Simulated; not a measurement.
## Functionals side by side, with their cost (level): LaTeCl (P1, 12 atoms in the cell)

Cell: a = 8.0004 Å, b = 4.5380 Å, c = 9.4671 Å, α = 90.00°, β = 90.00°, γ = 90.00°.

Program: an electronic-structure code, default PAW files made with PBE; each row names its functional.

Base settings: basis.ecutwfc = 420 eV; kpoints.mp_grid.grid = 2 2 1; hamiltonian.xc = hse06; hamiltonian.pseudopotentials = {kind: paw} (the program's default PAW files); scf.occupations.method = fixed.

Differences are taken from HSE06, a reference of convenience: it is no measurement, and no ranking of the functionals follows.

Core times come from one kind of shared machine and are given to one figure; runs under 30 s give none.

The starting cell comes from a database of computed structures (which also holds hypothetical and non-ambient phases and stackings), without a prior relaxation at this level. Its atoms were displaced at random from the sites of space group no. 62. Spin-orbit coupling is off. The program's pressure includes its estimate of the finite-basis (Pulay) stress.

| level | gap on the mesh less reference (eV) | pressure less reference (GPa) | largest difference in the force on any atom (eV/Å) | core time / reference (rough) |
|---|---|---|---|---|
| PBEsol | -0.772 | -2.14 | 0.077 | – |
| PBE0 | 0.694 | -0.02 | 0.006 | 1 |
| HSE06 | 0.000 | 0.00 | 0.000 | 1 |

PBEsol ran in under 30 s, against roughly 400 s for HSE06.

Keys are those of the program.
